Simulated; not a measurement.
Zero-point energy: PBE against B3LYP (VWN5) for 16 period-3 main-group species (kcal/mol; each level at its own relaxed geometries; where no basis is named, def2-TZVP; DFT functionals carry a dispersion term only where D3 is named).

```tsv
species	quantity	PBE
C2H6Si (SMILES C=C[SiH3]), singlet	harmonic zero-point energy	40.61
F2H4OSi2 (SMILES F[SiH2]O[SiH2]F), singlet	harmonic zero-point energy	27.83
SiOCl2, singlet	harmonic zero-point energy	4.32
CH4F2Si2, F[SiH](F)C=[SiH2] (C1), singlet	harmonic zero-point energy	28.49
H8O2Si3 (SMILES O[Si@@H]([SiH3])O[SiH3]), singlet	harmonic zero-point energy	47.37
BH3(SMe2), singlet	harmonic zero-point energy	65.30
Al2H4O3, [OH][AlH][O][AlH][OH] (C1), singlet	harmonic zero-point energy	27.95
C2H5AlO (SMILES C=C[O][AlH2]), singlet	harmonic zero-point energy	36.42
ClH5OSi2 (SMILES [SiH3]O[SiH2]Cl), singlet	harmonic zero-point energy	29.80
CH9NSi2 (SMILES [SiH3]CN[SiH3]), singlet	harmonic zero-point energy	56.96
C2H6Cl2Si (SMILES [SiH3][C@@H](Cl)CCl), singlet	harmonic zero-point energy	44.12
CH6Si2, C1[SiH2][SiH2]1 (C2v), singlet	harmonic zero-point energy	35.72
CH4Cl2Si (SMILES C[SiH](Cl)Cl), singlet	harmonic zero-point energy	29.89
H8O3Si3 (SMILES O[SiH2][Si@H](O)O[SiH3]), singlet	harmonic zero-point energy	51.39
CH(SiH3)3, singlet	harmonic zero-point energy	55.94
[Al(Me)2(NH3)]+, singlet	harmonic zero-point energy	67.29
```

In which direction, and by how much, should these PBE values differ from B3LYP (VWN5)?

Over these rows PBE lies above B3LYP (VWN5) in 0 and below it in 16. Mean signed difference -1.26 kcal/mol (median -1.21), mean absolute 1.26 kcal/mol. Range: -1.95 (CH(SiH3)3, singlet) to -0.15 (SiOCl2, singlet); the mean absolute value is 3.0 % of the mean B3LYP (VWN5) value.

```json
[
 {"species": "CH(SiH3)3, singlet", "quantity": "harmonic zero-point energy", "PBE": "55.94", "B3LYP (VWN5)": "57.89", "PBE − B3LYP (VWN5)": "-1.95"},
 {"species": "CH9NSi2 (SMILES [SiH3]CN[SiH3]), singlet", "quantity": "harmonic zero-point energy", "PBE": "56.96", "B3LYP (VWN5)": "58.77", "PBE − B3LYP (VWN5)": "-1.81"},
 {"species": "BH3(SMe2), singlet", "quantity": "harmonic zero-point energy", "PBE": "65.30", "B3LYP (VWN5)": "67.02", "PBE − B3LYP (VWN5)": "-1.72"},
 {"species": "H8O3Si3 (SMILES O[SiH2][Si@H](O)O[SiH3]), singlet", "quantity": "harmonic zero-point energy", "PBE": "51.39", "B3LYP (VWN5)": "53.04", "PBE − B3LYP (VWN5)": "-1.65"},
 {"species": "[Al(Me)2(NH3)]+, singlet", "quantity": "harmonic zero-point energy", "PBE": "67.29", "B3LYP (VWN5)": "68.92", "PBE − B3LYP (VWN5)": "-1.63"},
 {"species": "H8O2Si3 (SMILES O[Si@@H]([SiH3])O[SiH3]), singlet", "quantity": "harmonic zero-point energy", "PBE": "47.37", "B3LYP (VWN5)": "48.96", "PBE − B3LYP (VWN5)": "-1.59"},
 {"species": "C2H6Cl2Si (SMILES [SiH3][C@@H](Cl)CCl), singlet", "quantity": "harmonic zero-point energy", "PBE": "44.12", "B3LYP (VWN5)": "45.51", "PBE − B3LYP (VWN5)": "-1.40"},
 {"species": "C2H6Si (SMILES C=C[SiH3]), singlet", "quantity": "harmonic zero-point energy", "PBE": "40.61", "B3LYP (VWN5)": "41.88", "PBE − B3LYP (VWN5)": "-1.27"},
 {"species": "CH6Si2, C1[SiH2][SiH2]1 (C2v), singlet", "quantity": "harmonic zero-point energy", "PBE": "35.72", "B3LYP (VWN5)": "36.88", "PBE − B3LYP (VWN5)": "-1.16"},
 {"species": "C2H5AlO (SMILES C=C[O][AlH2]), singlet", "quantity": "harmonic zero-point energy", "PBE": "36.42", "B3LYP (VWN5)": "37.55", "PBE − B3LYP (VWN5)": "-1.12"},
 {"species": "ClH5OSi2 (SMILES [SiH3]O[SiH2]Cl), singlet", "quantity": "harmonic zero-point energy", "PBE": "29.80", "B3LYP (VWN5)": "30.83", "PBE − B3LYP (VWN5)": "-1.03"},
 {"species": "F2H4OSi2 (SMILES F[SiH2]O[SiH2]F), singlet", "quantity": "harmonic zero-point energy", "PBE": "27.83", "B3LYP (VWN5)": "28.83", "PBE − B3LYP (VWN5)": "-1.00"},
 {"species": "CH4F2Si2, F[SiH](F)C=[SiH2] (C1), singlet", "quantity": "harmonic zero-point energy", "PBE": "28.49", "B3LYP (VWN5)": "29.48", "PBE − B3LYP (VWN5)": "-0.99"},
 {"species": "Al2H4O3, [OH][AlH][O][AlH][OH] (C1), singlet", "quantity": "harmonic zero-point energy", "PBE": "27.95", "B3LYP (VWN5)": "28.78", "PBE − B3LYP (VWN5)": "-0.83"},
 {"species": "CH4Cl2Si (SMILES C[SiH](Cl)Cl), singlet", "quantity": "harmonic zero-point energy", "PBE": "29.89", "B3LYP (VWN5)": "30.71", "PBE − B3LYP (VWN5)": "-0.82"},
 {"species": "SiOCl2, singlet", "quantity": "harmonic zero-point energy", "PBE": "4.32", "B3LYP (VWN5)": "4.47", "PBE − B3LYP (VWN5)": "-0.15"}
]
```

B3LYP (VWN5) is itself an approximate functional, so these are differences between two approximations. How the rows were picked: each rests on the lowest structure that B3LYP (VWN5) found for a species, here main-group singlets alone, and only if it has the bonds drawn (isomer and cluster sets apart). 65 such values of this class stand on points that pass the checks (modes over 15 cm⁻¹, clear bonding, no singlet with degenerate open orbitals and, where defined, T1 under 0.022 for singlets or 0.03 for open shells and <S²> within 0.1 of the pure value); species with a large T1 in CCSD(T) are not taken. For 62 of them PBE reaches like points (same bonds, angles within 12°, torsions within 30°, angle sums at three-coordinate atoms within 8°) that pass too; the other 3 are left out, so the spread may be understated. These 16, one a species, are a random draw from those not tabulated elsewhere. Differences are taken before rounding.

C2H5AlO (SMILES C=C[O][AlH2]), singlet: The multiplicity was held at 1; other spin states were not compared, and one may lie lower.
